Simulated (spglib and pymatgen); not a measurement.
Space group P4/mbm (No. 127); a = b = 5.3512 Å, c = 6.4273 Å, α = β = γ = 90.00°

| atom | site | symmetry | x | y | z |
|---|---|---|---|---|---|
| Rb | 2c | m.mm | 0.0000 | 0.5000 | 0.5000 |
| Fe | 2a | 4/m.. | 0.0000 | 0.0000 | 0.0000 |
| F | 4e | 4.. | 0.0000 | 0.0000 | 0.2938 |
| F | 4g | m.2m | 0.1832 | 0.3168 | 0.0000 |

In the conventional cell, repeated periodically, the Fe atom at (0.0000, 0.0000, 0.0000) of the first cell is replaced by Sc; no atom relaxes.

### Question
Which space group has the crystal after this change?

### Answer
Tetragonal, point group 4/m (order 8, from 16), Pearson symbol tP12. Geometry alone; nothing is said of energy. Sites in one of the equivalent settings:

Space group P4/m (No. 83); a = 5.351 Å, b = 5.351 Å, c = 6.427 Å, α = 90.00°, β = 90.00°, γ = 90.00°

```json
[
 {"atom": "Rb", "site": "2f", "symmetry": "2/m..", "x": "0.0000", "y": "0.5000", "z": "0.5000"},
 {"atom": "Fe", "site": "1c", "symmetry": "4/m..", "x": "0.5000", "y": "0.5000", "z": "0.0000"},
 {"atom": "Sc", "site": "1a", "symmetry": "4/m..", "x": "0.0000", "y": "0.0000", "z": "0.0000"},
 {"atom": "F", "site": "2h", "symmetry": "4..", "x": "0.5000", "y": "0.5000", "z": "0.2938"},
 {"atom": "F", "site": "2g", "symmetry": "4..", "x": "0.0000", "y": "0.0000", "z": "0.2938"},
 {"atom": "F", "site": "4j", "symmetry": "m..", "x": "0.1832", "y": "0.3168", "z": "0.0000"}
]
```

Coordinates from mp-556927 of the Materials Project (computed, not measured). (spglib and pymatgen; tolerance 0.01 Å.)
